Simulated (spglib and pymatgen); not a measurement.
# Tl$_{2}$Ru$_{2}$O$_{7}$: one structure

Space group Fd-3m, origin choice 1 (No. 227); a = b = c = 10.2417 Å, α = β = γ = 90.00°

| atom | site | symmetry | x | y | z |
|---|---|---|---|---|---|
| Tl | 16c | .-3m | 0.1250 | 0.1250 | 0.1250 |
| Ru | 16d | .-3m | 0.6250 | 0.6250 | 0.6250 |
| O | 8a | -43m | 0.0000 | 0.0000 | 0.0000 |
| O | 48f | 2.mm | 0.0000 | 0.0000 | 0.3004 |

Problem. List the strongest reflections for Cu Kα1 radiation (λ = 1.54056 Å).

Solution. Simulated powder pattern, Cu Kα1, λ = 1.54056 Å (kinematic, ideal powder, no thermal factors, no anomalous dispersion; the 30 strongest lines at most, above 1 %, up to 2θ = 90°):

| 2θ (°) | d (Å) | I/Imax (%) | hkl |
|---|---|---|---|
| 14.97 | 5.913 | 9.3 | (111) |
| 28.89 | 3.088 | 5.7 | (311) |
| 30.20 | 2.957 | 100 | (222) |
| 35.02 | 2.560 | 37 | (400) |
| 38.27 | 2.350 | 8.5 | (331) |
| 46.01 | 1.971 | 4.2 | (511)+(333) |
| 50.36 | 1.811 | 44 | (440) |
| 52.84 | 1.731 | 3.7 | (531) |
| 59.85 | 1.544 | 43 | (622) |
| 62.81 | 1.478 | 11 | (444) |
| 64.97 | 1.434 | 1.8 | (711)+(551) |
| 70.58 | 1.333 | 1.9 | (553)+(731) |
| 73.98 | 1.280 | 6.6 | (800) |
| 75.99 | 1.251 | 1.4 | (733) |
| 81.28 | 1.183 | 1.5 | (751)+(555) |
| 81.94 | 1.175 | 18 | (662) |
| 84.55 | 1.145 | 16 | (840) |
| 86.50 | 1.124 | 1.8 | (753)+(911) |

Structure: Materials Project mp-22094, relaxed with DFT. Worked out with spglib and pymatgen to 0.01 Å.
